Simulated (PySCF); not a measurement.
C2HF4, SMILES F[C](F)C(F)F (connectivity only; charge and spin as stated), charge +1, multiplicity 1.

The structure is a stationary point at B3LYP-D3(BJ)/def2-SVP. The spin state was assumed, not searched. The isomer is the one that the SMILES or the coordinates give; other isomers of the formula were not compared. Other conformers were not sampled.

Two levels are set side by side: PBE/def2-TZVP (PySCF) and PBE0/def2-TZVP (PySCF). Same geometry, gas phase. Differences are taken from unrounded values.

```
quantity                       PBE0     PBE  PBE minus PBE0
---------------------------  ------  ------  --------------
orbital gap (eV)               6.34    3.30           -3.05
highest occupied level (eV)  -17.10  -15.15            1.95
lowest empty level (eV)      -10.75  -11.85           -1.10
mean polarisability (bohr³)    24.3    25.6             1.4
```

PBE's occupied levels lie high since its potential decays too fast outside the molecule; exact exchange lowers them and widens the gap. PBE's more diffuse valence density responds more strongly to a field. Differences between two approximate levels are no errors against the true value.

Rough cost on one machine, each run with all the roots and properties that it gave: PBE0 against PBE within a factor of 2.
